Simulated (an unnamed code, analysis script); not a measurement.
## Stoner picture of BaCo2As2

Wanted: E(M), the field that holds each moment, and the spin susceptibility of BaCo2As2.

Program: the unnamed code. Level of theory: PBEsol, PAW set soft_1 (files made for PBE). Results are calculated unless marked as measured.

## (1) Starting point

The structure is tetragonal, space group I4/mmm (No. 139). The conventional cell has a = 4.002 Å, b = 4.002 Å, c = 12.391 Å, α = 90.00°, β = 90.00°, γ = 90.00°. Ba has 8 As at 3.43 Å and 8 Co at 3.69 Å nearest. Nearest to Co lie 4 As at 2.31 Å and 4 Co at 2.83 Å and 4 Ba at 3.69 Å. As has 4 Co at 2.31 Å and 4 Ba at 3.43 Å nearest. Farther neighbours are not listed.

Coordinates:

```cif
data_structure
_symmetry_space_group_name_H-M 'I4/mmm'
_symmetry_Int_Tables_number 139
_cell_length_a 4.0019
_cell_length_b 4.0019
_cell_length_c 12.3912
_cell_angle_alpha 90.000
_cell_angle_beta 90.000
_cell_angle_gamma 90.000
_cell_volume 198.45
loop_
_atom_site_label
_atom_site_type_symbol
_atom_site_symmetry_multiplicity
_atom_site_Wyckoff_symbol
_atom_site_fract_x
_atom_site_fract_y
_atom_site_fract_z
_atom_site_occupancy
Ba1 Ba 2 a 0.00000 0.00000 0.00000 1
Co1 Co 4 d 0.00000 0.50000 0.25000 1
As1 As 4 e 0.50000 0.50000 0.15708 1
```

The cell comes from the Materials Project, a database of computed structures, and the real compound, where it exists, may take another one.

The cell of this run holds 5 atoms, 2 of them with a starting moment; values «a cell» refer to the cell of the run in question.

## (2) Two spin channels first

A collinear run comes first: it shows whether moments survive, and how large they are.

input.yaml reads:

```yaml
crystal:
  lattice:
    - [-2.0009678431, 2.0009678431, 6.1956056272]
    - [2.0009678431, -2.0009678431, 6.1956056272]
    - [2.0009678431, 2.0009678431, -6.1956056272]
  atoms:
    - { symbol: Ba, position: [0.0, 0.0, 0.0] }
    - { symbol: Co, position: [0.75, 0.25, 0.5], spin: 2.0 }
    - { symbol: Co, position: [0.25, 0.75, 0.5], spin: 2.0 }
    - { symbol: As, position: [0.65708188, 0.65708188, 0.0] }
    - { symbol: As, position: [0.34291812, 0.34291812, 0.0] }
magnetization:
  spin_polarized: true
kpoints:
  mp_grid: { grid: [12, 12, 12] }
hamiltonian:
  xc: pbesol
  pseudopotentials: { kind: paw, paw: { folder: soft_1 }, xc_functional: pbe }
scf:
  occupations: { method: fermi_dirac, width: 0.05 }
  max_iter: 120
  convergence: { dr2_threshold: 1.0e-08 }
  lower_state_search: "off"
output:
  write_density: true
  write_potential: true
  elf: true
  volumetric_format: npy
```

The run is started by

```sh
dft run input.yaml --threads 1 --pin off --max-ram 2560MiB --backend cpu --events-out ev --progress --plain --runs-dir out
```

Numbers of over 12 decimals in the logs are rounded to 6 here.

Log:

```text
basis.fft_grid_basis auto: the FFT boxes are laid along the combinations [[1, -1, 0], [0, 1, 0], [1, 0, 1]] of the cell's own vectors, 5.660, 6.811 and 4.002 Å long. The dense box has 40×48×27 points. Along the cell's own vectors, as sized, it would have 48×48×48, 2.13 times as many. Of the 16 symmetry operations that the crystal satisfies within crystal.symmetry.tolerance (time reversal apart; of a slab, those that  [...]
Engine: dft, x86_64-unknown-linux-gnu
Pseudopotentials: kind: paw
Pseudopotential: Ba, paw, valence charge 10, recommended cutoff 420 eV (normal), soft_1/Ba.paw
Pseudopotential: Co, paw, valence charge 17, recommended cutoff 420 eV (normal), soft_1/Co.paw
Pseudopotential: As, paw, valence charge 15, recommended cutoff 420 eV (normal), soft_1/As.paw
Functional definition: PBEsol
  exchange = pbesol_x
  correlation = pbesol_c
Crystal: 5 atoms, lattice volume = 99.226 Å³
Basis set: ecut = 420 eV, 1953 PW (Γ), FFT grids on a1−a2, a2, a1+a3
Bands: 47, of which v1, the nominal top of the filled ones, is band 37 counted from 1 (36 counted from 0)
Symmetry: 16 space group operations
Space group: I4/mmm (ITA 139), of the structure as read, at distance tolerance 4.6e-5 Å
Magnetic group: BNS 139.531 (UNI 1191), of the structure as read, at distance tolerance 4.6e-5 Å
k-points: 163 of 1728
Non-local potential: Ba, projectors of the file, l = 0: 3, l = 1: 2, l = 2: 2, l = 3: 2
Non-local potential: Co, projectors of the file, l = 0: 3, l = 1: 2, l = 2: 3, l = 3: 1
Non-local potential: As, projectors of the file, l = 0: 2, l = 1: 2, l = 2: 3, l = 3: 1
PAW form: soft (Blöchl's): semilocal exchange-correlation on the pseudo side does not see the compensation charge
PAW frozen core: Ba, regenerated for the run's functional, and the local potential with it (the file was generated under x = pbe(κ = 0.804, μ = 0.219515), c = pbe(β = 0.066725))
PAW frozen core: Co, regenerated for the run's functional, and the local potential with it (the file was generated under x = pbe(κ = 0.804, μ = 0.219515), c = pbe(β = 0.066725))
PAW frozen core: As, regenerated for the run's functional, and the local potential with it (the file was generated under x = pbe(κ = 0.804, μ = 0.219515), c = pbe(β = 0.066725))
PAW one-centre angular grid: Ba, 194 points (default); XC on 64 Gauss nodes
PAW one-centre angular grid: Co, 590 points (default); XC on 64 Gauss nodes
PAW one-centre angular grid: As, 590 points (default); XC on 64 Gauss nodes
Initial density: superposition of atomic densities (chi_scale 0.1, normalization cell, long waves kept (reshape's long-wave potential 0.02 eV rms))
Starting moments: Σ|m| = 4 μB on 2 of 5 sites
Initial wavefunctions: pseudopotential atomic-orbital guess
Functional: x = pbesol(κ = 0.804, μ = 0.123457), c = pbesol(β = 0.046)
SCF iter   1: F=—  HF=-25679.242471 eV  |F-HF|=—  |Δ(HF+E_count)|=         —  Δρ=1.08e-1 (↑2.81e-2 ↓1.08e-1)  dr2=1.06e1  dr2_m=3.25e0  M=1.777 μB ∫|m|=2.000 μB  β_m=0.30  ethr=3.10e-3  ⟨swp⟩=9.9  Hψ=70767  notcnv=0  defer=81
preconditioner: auto → Kerker (q_TF=auto, 2.598 Å⁻¹)  [metal: Δε(μ)=0.003 eV  Ē_g=8.615 eV  σ=0.050 eV  W_gap=0.02  n_scr=32 (ndim 8)  ℏωp=22.4 eV  f_vac=0.000  D(μ)=2.48/eV (n_scr^D=12)]
spin=Collinear: Kerker preconditioning applied to the charge; magnetization (m = ρ↑ − ρ↓) channel mixes plain (no charge-response kernel on spin).
SCF iter   2: F=—  HF=-25678.670106 eV  |F-HF|=—  |Δ(HF+E_count)|=   5.72e-1  Δρ=5.58e-2 (↑5.58e-2 ↓2.09e-2)  dr2=3.72e0  dr2_m=9.72e-1  M=2.085 μB ∫|m|=2.371 μB  β_m=0.30  ethr=3.10e-3  ⟨swp⟩=3.0  Hψ=26847  notcnv=0  defer=687
SCF iter   3: F=—  HF=-25678.369627 eV  |F-HF|=—  |Δ(HF+E_count)|=   3.00e-1  Δρ=5.21e-2 (↑2.43e-2 ↓5.21e-2)  dr2=2.09e0  dr2_m=1.12e0  M=1.692 μB ∫|m|=1.945 μB  β_m=0.30  ethr=3.10e-3  ⟨swp⟩=2.8  Hψ=22799  notcnv=0  defer=667
SCF iter   4: F=—  HF=-25677.903814 eV  |F-HF|=—  |Δ(HF+E_count)|=   4.66e-1  Δρ=3.16e-2 (↑3.16e-2 ↓1.79e-2)  dr2=2.13e-1  dr2_m=5.46e-1  M=1.701 μB ∫|m|=1.938 μB  β_m=0.30  ethr=2.82e-3  ⟨swp⟩=3.4  Hψ=25553  notcnv=0  defer=645
SCF iter   5: F=—  HF=-25677.943240 eV  |F-HF|=—  |Δ(HF+E_count)|=   3.94e-2  Δρ=2.48e-2 (↑2.48e-2 ↓1.83e-2)  dr2=6.16e-2  dr2_m=4.18e-1  M=1.582 μB ∫|m|=1.809 μB  β_m=0.30  ethr=2.88e-4  ⟨swp⟩=2.8  Hψ=23811  notcnv=0  defer=634
SCF iter   6: F=—  HF=-25677.988358 eV  |F-HF|=—  |Δ(HF+E_count)|=   4.51e-2  Δρ=1.91e-2 (↑1.91e-2 ↓1.76e-2)  dr2=6.87e-3  dr2_m=3.06e-1  M=1.492 μB ∫|m|=1.707 μB  β_m=0.30  ethr=8.33e-5  ⟨swp⟩=2.9  Hψ=27661  notcnv=0  defer=634
SCF iter   7: F=—  HF=-25678.001470 eV  |F-HF|=—  |Δ(HF+E_count)|=   1.31e-2  Δρ=1.67e-2 (↑1.46e-2 ↓1.67e-2)  dr2=3.51e-3  dr2_m=2.23e-1  M=1.423 μB ∫|m|=1.622 μB  β_m=0.30  ethr=9.29e-6  ⟨swp⟩=2.1  Hψ=25197  notcnv=0  defer=634
SCF iter   8: F=—  HF=-25678.023912 eV  |F-HF|=—  |Δ(HF+E_count)|=   2.24e-2  Δρ=1.52e-2 (↑1.14e-2 ↓1.52e-2)  dr2=1.53e-2  dr2_m=1.61e-1  M=1.368 μB ∫|m|=1.551 μB  β_m=0.30  ethr=4.74e-6  ⟨swp⟩=2.3  Hψ=28766  notcnv=0  defer=634
SCF iter   9: F=—  HF=-25678.030080 eV  |F-HF|=—  |Δ(HF+E_count)|=   6.17e-3  Δρ=1.21e-2 (↑1.01e-2 ↓1.21e-2)  dr2=4.43e-3  dr2_m=1.11e-1  M=1.328 μB ∫|m|=1.499 μB  β_m=0.30  ethr=4.74e-6  ⟨swp⟩=2.1  Hψ=25073  notcnv=0  defer=621
SCF iter  10: F=—  HF=-25678.037421 eV  |F-HF|=—  |Δ(HF+E_count)|=   7.34e-3  Δρ=9.94e-3 (↑8.59e-3 ↓9.94e-3)  dr2=2.37e-3  dr2_m=7.81e-2  M=1.295 μB ∫|m|=1.455 μB  β_m=0.30  ethr=4.74e-6  ⟨swp⟩=1.6  Hψ=15950  notcnv=0  defer=621
[...]
spin-set hold released at iteration 10 (site moments contracting): the magnetisation degrees of freedom join the quasi-Newton model from the next iteration; the mixer history was flushed
[...]
SCF iter  12: F=—  HF=-25678.062118 eV  |F-HF|=—  |Δ(HF+E_count)|=   1.96e-2  Δρ=8.43e-3 (↑2.42e-3 ↓8.43e-3)  dr2=9.47e-2  dr2_m=8.45e-3  M=1.170 μB ∫|m|=1.279 μB  β_m=0.65  ethr=2.45e-7  ⟨swp⟩=3.4  Hψ=35831  notcnv=0  defer=619
SCF iter  13: F=—  HF=-25678.054902 eV  |F-HF|=—  |Δ(HF+E_count)|=   7.22e-3  Δρ=9.76e-4 (↑9.76e-4 ↓4.00e-4)  dr2=1.45e-3  dr2_m=1.11e-4  M=1.110 μB ∫|m|=1.205 μB  β_m=0.77  ethr=2.45e-7  ⟨swp⟩=3.1  Hψ=34688  notcnv=0  defer=600
SCF iter  14: F=—  HF=-25678.054916 eV  |F-HF|=—  |Δ(HF+E_count)|=   1.37e-5  Δρ=4.50e-4 (↑4.50e-4 ↓3.02e-4)  dr2=4.73e-4  dr2_m=1.18e-5  M=1.105 μB ∫|m|=1.195 μB  β_m=0.82  ethr=2.45e-7  ⟨swp⟩=2.0  Hψ=23343  notcnv=0  defer=598
SCF iter  15: F=—  HF=-25678.054888 eV  |F-HF|=—  |Δ(HF+E_count)|=   2.77e-5  Δρ=5.13e-5 (↑5.13e-5 ↓4.32e-5)  dr2=3.28e-6  dr2_m=1.42e-6  M=1.103 μB ∫|m|=1.191 μB  β_m=0.75  ethr=2.45e-7  ⟨swp⟩=2.0  Hψ=24048  notcnv=0  defer=598
SCF iter  16: F=—  HF=-25678.054888 eV  |F-HF|=—  |Δ(HF+E_count)|=   2.95e-7  Δρ=6.83e-5 (↑5.75e-5 ↓6.83e-5)  dr2=1.19e-5  dr2_m=1.35e-7  M=1.103 μB ∫|m|=1.190 μB  β_m=0.75  ethr=4.43e-9  ⟨swp⟩=2.0  Hψ=27106  notcnv=0  defer=598
SCF iter  17: F=—  HF=-25678.054887 eV  |F-HF|=—  |Δ(HF+E_count)|=   7.53e-7  Δρ=8.79e-6 (↑7.48e-6 ↓8.79e-6)  dr2=2.28e-7  dr2_m=1.07e-9  M=1.102 μB ∫|m|=1.190 μB  β_m=0.87  ethr=4.43e-9  ⟨swp⟩=2.0  Hψ=18870  notcnv=0  defer=598
SCF iter  18: F=—  HF=-25678.054887 eV  |F-HF|=—  |Δ(HF+E_count)|=   5.71e-8  Δρ=8.81e-6 (↑7.18e-6 ↓8.81e-6)  dr2=2.49e-7  dr2_m=7.78e-10  M=1.102 μB ∫|m|=1.190 μB  β_m=0.94  ethr=3.08e-10  ⟨swp⟩=1.0  Hψ=14721  notcnv=0  defer=598
iter 19 met the thresholds in force, and the SCF goes on: an eigenvalue changes by 0.36 meV, over its tolerance of 0.16 meV (output.eigenvalues, Limitations)
SCF iter  19: F=-25678.054887 eV  HF=-25678.054887 eV  |F-HF|=6.36e-9  |Δ(HF+E_count)|=   1.69e-8  Δρ=1.44e-6 (↑9.85e-7 ↓1.44e-6)  dr2=6.35e-9  dr2_m=1.22e-10  M=1.102 μB ∫|m|=1.190 μB  β_m=0.86  ethr=1.35e-11  ⟨swp⟩=10.9  Hψ=60837  notcnv=0
SCF iter  20: F=-25678.054887 eV  HF=-25678.054887 eV  |F-HF|=3.31e-10  |Δ(HF+E_count)|=  7.17e-10  Δρ=3.03e-7 (↑3.03e-7 ↓2.99e-7)  dr2=4.99e-10  dr2_m=4.13e-12  M=1.102 μB ∫|m|=1.190 μB  ethr=8.59e-12  ⟨swp⟩=1.1  Hψ=33213  notcnv=0
SCF 1 converged in 20 iterations: F = -25678.054887 eV  dr2 = 4.99e-10
  greatest PAW one-centre occupation: 1.001 electrons in one spin orbital (limit 2), on the Co atom at site 2 (counted from 0), in its partial waves of l = 1
SCF converged after 20 iterations
an eigenvalue changed by more than its tolerance at an iteration that met the thresholds in force, so the SCF went on 1 time: the last check found none over its tolerance
Magnetization: 1.1023 μB (37.5512 up, 36.4488 down)
Absolute magnetization: 1.1903 μB (∫|ρ↑−ρ↓|, with the PAW one-centre terms)
Spin contamination: 0.0272 ħ² per cell (⟨S²⟩ above its minimum at these occupations)
Per-site moments (μB) at R_I (Å): [(0.014489, 1.416765), (0.529712, 0.952287), (0.529712, 0.952287), (-0.000331966, 0.952287), (-0.000331966, 0.952287)]
Free energy (F): -25678.054887 eV
Harris-Foulkes:  -25678.054887 eV  (|F-HF|=3.31e-10)
Internal energy: -25678.026986 eV  (E = F + TS)
E sigma→0 (E₀):  -25678.040937 eV
Entropy (-TS):   -0.027901 eV (-5.580 meV/atom)
Fermi energy:    12.390732 eV
--- Per-component energies (eV) ---
  E_band       = -1115.311502
  E_kinetic    = 946.972626
  E_local      = -14103.543828  (includes V_loc(G=0)·N_el)
  E_nonlocal   = 194.118164
  E_hartree    = 6879.863746
  E_xc         = -521.293275
  E_vxc        = -514.525635  (∫ρ·V_xc dr)
  E_paw        = -12141.811296  (= ΣΔE_a)
  E_vpaw       = -1398.059964  (= ΣTr[D̂ρ^β])
  E_aug_tail   = -0.000054  (compensation charges beyond the density's cutoff)
  E_ewald      = -6934.794207
  E_core_change = 2.461137  (= ΣΔE_core)
  E_smearing   = -0.027901  (= −TS)
  E_closure    = 0.000000  (closes the sum)
  Σ components = -25678.054887   (vs F -25678.054887, Δ=0.00e0)
--- Band table (eV; the first three rows and the last of 326) ---
  k-point 0 ↑: bands = [... 33 lower, 11.2104, 11.5155, 11.5155, 11.5535, 12.6312, 14.5420, 14.5420, 15.1630, ... 6 higher]
  k-point 1 ↑: bands = [... 33 lower, 11.1477, 11.2599, 11.4223, 11.7734, 12.6756, 13.8538, 14.6600, 14.9133, ... 6 higher]
  k-point 2 ↑: bands = [... 33 lower, 11.0748, 11.1158, 11.1963, 11.8911, 12.7117, 13.1797, 14.5011, 15.0343, ... 6 higher]
  k-point 162 ↓: bands = [... 33 lower, 11.8755, 12.0220, 12.0220, 12.3978, 12.5052, 13.2930, 14.5481, 14.5481, ... 6 higher]
```

Run time: 8.4 min. Hardware: 1 thread of Intel Xeon at 2.50GHz (Skylake/Cascade Lake), shared host; peak memory 1.2 GiB.

In the SCF lines HF is the Harris–Foulkes energy and dr2 the Hartree energy of the density residual, in eV; the loop may stop once dr2 is under the threshold and the program's other checks hold. Hψ counts applications of the Hamiltonian.

Spin moment in the atom's sphere by atom:

```
atom  spin moment in the atom's sphere (μB)
 Ba1                                  0.014
 Co2                                  0.530
 Co3                                  0.530
 As4                                  0.000
 As5                                  0.000
```

Tables count atoms from 1; parts of the log count from 0.

The run ends ferromagnetic, with a net moment of 1.10 μB a cell. Only this order was typed.

Spin density in the ac plane of the conventional cell at fractional y = 0.000, with atoms of Ba and Co and As within 0.2 Å of it.

Values in e/Å³, 24 rows by 14 columns, each cell a mean:
```
0.0 0.0 0.0 0.0 0.0 0.0 0.0 0.0 0.0 0.0 0.0 0.0 0.0 0.0
0.0 0.0 0.0 0.0 0.0 0.0 0.0 0.0 0.0 0.0 0.0 0.0 0.0 0.0
0.0 0.0 0.0 0.0 0.0 0.0 0.0 0.0 0.0 0.0 0.0 0.0 0.0 0.0
0.0 0.0 0.0 0.0 0.0 0.0 0.0 0.0 0.0 0.0 0.0 0.0 0.0 0.0
0.0 0.0 0.0 0.0 0.0 0.0 0.1 0.1 0.0 0.0 0.0 0.0 0.0 0.0
0.0 0.0 0.0 0.0 0.0 0.2 0.8 1.2 0.5 0.1 0.0 0.0 0.0 0.0
0.0 0.0 0.0 0.0 0.0 0.1 0.5 0.7 0.3 0.0 0.0 0.0 0.0 0.0
0.0 0.0 0.0 0.0 0.0 0.0 0.0 0.0 0.0 0.0 0.0 0.0 0.0 0.0
0.0 0.0 0.0 0.0 0.0 0.0 0.0 0.0 0.0 0.0 0.0 0.0 0.0 0.0
0.0 0.0 0.0 0.0 0.0 0.0 0.0 0.0 0.0 0.0 0.0 0.0 0.0 0.0
0.0 0.0 0.0 0.0 0.0 0.0 0.0 0.0 0.0 0.0 0.0 0.0 0.0 0.0
0.0 0.0 0.0 0.0 0.0 0.0 0.0 0.0 0.0 0.0 0.0 0.0 0.0 0.0
0.0 0.0 0.0 0.0 0.0 0.0 0.0 0.0 0.0 0.0 0.0 0.0 0.0 0.0
0.0 0.0 0.0 0.0 0.0 0.0 0.0 0.0 0.0 0.0 0.0 0.0 0.0 0.0
0.0 0.0 0.0 0.0 0.0 0.0 0.0 0.0 0.0 0.0 0.0 0.0 0.0 0.0
0.0 0.0 0.0 0.0 0.0 0.0 0.0 0.0 0.0 0.0 0.0 0.0 0.0 0.0
0.0 0.0 0.0 0.0 0.0 0.0 0.1 0.1 0.0 0.0 0.0 0.0 0.0 0.0
0.0 0.0 0.0 0.0 0.0 0.2 0.8 1.2 0.5 0.1 0.0 0.0 0.0 0.0
0.0 0.0 0.0 0.0 0.0 0.1 0.5 0.7 0.3 0.0 0.0 0.0 0.0 0.0
0.0 0.0 0.0 0.0 0.0 0.0 0.0 0.0 0.0 0.0 0.0 0.0 0.0 0.0
0.0 0.0 0.0 0.0 0.0 0.0 0.0 0.0 0.0 0.0 0.0 0.0 0.0 0.0
0.0 0.0 0.0 0.0 0.0 0.0 0.0 0.0 0.0 0.0 0.0 0.0 0.0 0.0
0.0 0.0 0.0 0.0 0.0 0.0 0.0 0.0 0.0 0.0 0.0 0.0 0.0 0.0
0.0 0.0 0.0 0.0 0.0 0.0 0.0 0.0 0.0 0.0 0.0 0.0 0.0 0.0
```
Columns run along a (4.0 Å), rows up along c (12.4 Å), edges of the conventional cell, whose origin can differ from the input's. Atoms in or near the plane, at fractional coordinates: Ba at (0.00, 0.00), Co at (0.50, 0.75), Co at (0.50, 0.25), As at (0.00, 0.66), As at (0.00, 0.34).

Valence density in the ac plane of the conventional cell at fractional y = 0.000, with atoms of Ba and Co and As within 0.2 Å of it. It is the smooth field of the valence electrons, not physical close to the nuclei.

Ten steps, logarithmic in the rise over the least value, from '0' (0 e/Å³) to '9' (34 e/Å³), each cell a mean:
```
23321000001332
32210000000122
00000000000000
00000001000000
00001245420000
00013699842100
32112588742122
97321223211258
97411000011258
32110000000123
10000000000001
00000000000000
00000000000000
11100000000011
64210000001135
98421111111269
75322345421246
11113699842111
00012588741000
00000123210000
00000000000000
11000000000011
33210000001233
22321000002332
```
Columns run along a (4.0 Å), rows up along c (12.4 Å), edges of the conventional cell, whose origin can differ from the input's. Atoms in or near the plane, at fractional coordinates: Ba at (0.00, 0.00), Co at (0.50, 0.75), Co at (0.50, 0.25), As at (0.00, 0.66), As at (0.00, 0.34).

ELF in the ac plane of the conventional cell at fractional y = 0.000, with atoms of Ba and Co and As within 0.2 Å of it. It is the smooth field of the valence electrons, not physical close to the nuclei.

Values, 24 rows by 14 columns, each cell a mean:
```
0.23 0.46 0.79 0.81 0.54 0.18 0.04 0.03 0.07 0.31 0.69 0.84 0.67 0.32
0.80 0.79 0.72 0.50 0.21 0.09 0.08 0.09 0.08 0.12 0.32 0.61 0.76 0.80
0.36 0.31 0.20 0.12 0.11 0.16 0.21 0.22 0.19 0.13 0.10 0.15 0.25 0.34
0.06 0.07 0.10 0.14 0.18 0.21 0.22 0.22 0.22 0.20 0.17 0.12 0.09 0.07
0.16 0.18 0.18 0.17 0.17 0.22 0.28 0.30 0.26 0.19 0.16 0.18 0.18 0.17
0.38 0.38 0.33 0.21 0.21 0.36 0.55 0.62 0.47 0.29 0.18 0.26 0.36 0.38
0.46 0.51 0.53 0.39 0.27 0.33 0.47 0.52 0.41 0.29 0.29 0.47 0.53 0.48
0.16 0.29 0.51 0.58 0.41 0.27 0.24 0.24 0.24 0.31 0.50 0.58 0.43 0.21
0.15 0.29 0.53 0.64 0.56 0.39 0.27 0.24 0.30 0.46 0.61 0.62 0.43 0.20
0.60 0.64 0.69 0.66 0.52 0.34 0.21 0.19 0.25 0.41 0.60 0.68 0.67 0.62
0.69 0.67 0.61 0.46 0.27 0.14 0.07 0.06 0.09 0.18 0.35 0.53 0.64 0.68
0.32 0.30 0.24 0.16 0.09 0.04 0.03 0.03 0.03 0.06 0.11 0.20 0.27 0.32
0.45 0.42 0.35 0.23 0.12 0.06 0.04 0.03 0.04 0.08 0.16 0.28 0.38 0.43
0.73 0.72 0.68 0.57 0.37 0.20 0.11 0.09 0.14 0.26 0.46 0.63 0.70 0.72
0.44 0.54 0.65 0.66 0.56 0.38 0.25 0.23 0.29 0.45 0.62 0.67 0.61 0.49
0.10 0.22 0.49 0.62 0.53 0.35 0.25 0.23 0.28 0.42 0.59 0.60 0.38 0.14
0.26 0.38 0.55 0.53 0.35 0.26 0.29 0.30 0.27 0.28 0.43 0.57 0.48 0.31
0.48 0.50 0.48 0.32 0.25 0.36 0.55 0.62 0.47 0.30 0.25 0.40 0.50 0.49
0.31 0.30 0.26 0.18 0.19 0.32 0.47 0.52 0.41 0.26 0.17 0.22 0.29 0.31
0.12 0.13 0.15 0.17 0.17 0.20 0.23 0.24 0.22 0.18 0.17 0.17 0.15 0.12
0.08 0.08 0.08 0.12 0.17 0.21 0.24 0.24 0.23 0.20 0.14 0.10 0.08 0.08
0.57 0.50 0.36 0.19 0.11 0.12 0.17 0.18 0.15 0.10 0.13 0.26 0.42 0.54
0.71 0.77 0.80 0.64 0.32 0.11 0.06 0.06 0.07 0.16 0.47 0.74 0.81 0.74
0.08 0.29 0.74 0.84 0.60 0.21 0.04 0.03 0.08 0.36 0.75 0.84 0.58 0.15
```
Columns run along a (4.0 Å), rows up along c (12.4 Å), edges of the conventional cell, whose origin can differ from the input's. Atoms in or near the plane, at fractional coordinates: Ba at (0.00, 0.00), Co at (0.50, 0.75), Co at (0.50, 0.25), As at (0.00, 0.66), As at (0.00, 0.34).

## (3) Denser mesh

Levels at the Fermi energy are partly filled, so moments and energy differences can hang on the k-mesh, and the state is solved again on a denser one.

input.yaml, the sections that differ from step 2:

```yaml
crystal:
  lattice:
    - [-2.0009678431, 2.0009678431, 6.1956056272]
    - [2.0009678431, -2.0009678431, 6.1956056272]
    - [2.0009678431, 2.0009678431, -6.1956056272]
  atoms:
    - { symbol: Ba, position: [0.0, 0.0, 0.0] }
    - { symbol: Co, position: [0.75, 0.25, 0.5], spin: 0.53 }
    - { symbol: Co, position: [0.25, 0.75, 0.5], spin: 0.53 }
    - { symbol: As, position: [0.65708188, 0.65708188, 0.0] }
    - { symbol: As, position: [0.34291812, 0.34291812, 0.0] }
kpoints:
  mp_grid: { grid: [14, 14, 14] }
basis:
  ecutwfc: 420.0
checkpoint:
  read: start
  write: ck
  compress: false
  write_wavefunctions: false
  write_every: 100000
# magnetization, hamiltonian, scf: as in step 2
# output: removed
```

The run is started by

```sh
dft run input.yaml --threads 2 --pin off --max-ram 5120MiB --backend cpu --events-out ev --progress --plain --runs-dir out
```

Log:

```text
[...]
Absolute magnetization: 1.1888 μB (∫|ρ↑−ρ↓|, with the PAW one-centre terms)
[...]
Per-site moments (μB) at R_I (Å): [(0.013815, 1.416765), (0.530356, 0.952287), (0.530356, 0.952287), (-0.000637747, 0.952287), (-0.000637747, 0.952287)]
Free energy (F): -25678.055609 eV
[...]
Internal energy: -25678.028799 eV  (E = F + TS)
E sigma→0 (E₀):  -25678.042204 eV
Entropy (-TS):   -0.026809 eV (-5.362 meV/atom)
Fermi energy:    12.385280 eV
[...]
[key lines of the parts left out:]
SCF converged after 8 iterations
Magnetization: 1.0997 μB (37.5498 up, 36.4502 down)
```

The job ended after 3.1 min (2 threads; peak memory 1.5 GiB).

Spin moment in the atom's sphere by atom:

```csv
atom,spin moment in the atom's sphere (μB)
Ba1,0.014
Co2,0.530
Co3,0.530
As4,-0.001
As5,-0.001
```

The run ends ferromagnetic, with a net moment of 1.1 μB a cell, against 1.10 μB on the first mesh.

[end of part 1 of 2]

[Logs and program files are shortened in this print: banners, set-up blocks, solver, clock and traceback lines can be left out without a mark of their own.]

[Logs are printed without paths, hosts, clocks, repeated set-up lines and the standing remarks that a program may print on its own settings, such as how far it seeks lower states.]

[Hosts, paths, dates, database ids (printed as entryN), source tags and the programs' standing remarks are cut or masked in the printed files.]
